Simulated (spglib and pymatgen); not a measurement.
Space group Fm-3m (No. 225); a = b = c = 8.7372 Å, α = β = γ = 90.00°

```
atom  site  symmetry       x       y       z
----  ----  --------  ------  ------  ------
Ba      8c      -43m  0.2500  0.2500  0.2500
Ce      4a      m-3m  0.0000  0.0000  0.0000
Zr      4b      m-3m  0.5000  0.5000  0.5000
O      24e      4m.m  0.0000  0.0000  0.2569
```

Task: With the formal charges Ba +2, Ce +4, Zr +4, O -2, give the electrostatic site potentials and the Ewald energy per formula unit.

Result: Ewald energy -326.49 eV per Ba2CeZrO6 (-31501 kJ/mol). Potentials: Ba (8c) -17.75 V, Ce (4a) -39.18 V, Zr (4b) -42.54 V, O (24e) 21.26 V (zero of potential: the cell average). This is the point-charge term alone, without repulsion, polarisation or covalency.

Structure: Materials Project mp-1519247, relaxed with DFT. (spglib and pymatgen; tolerance 0.01 Å.)
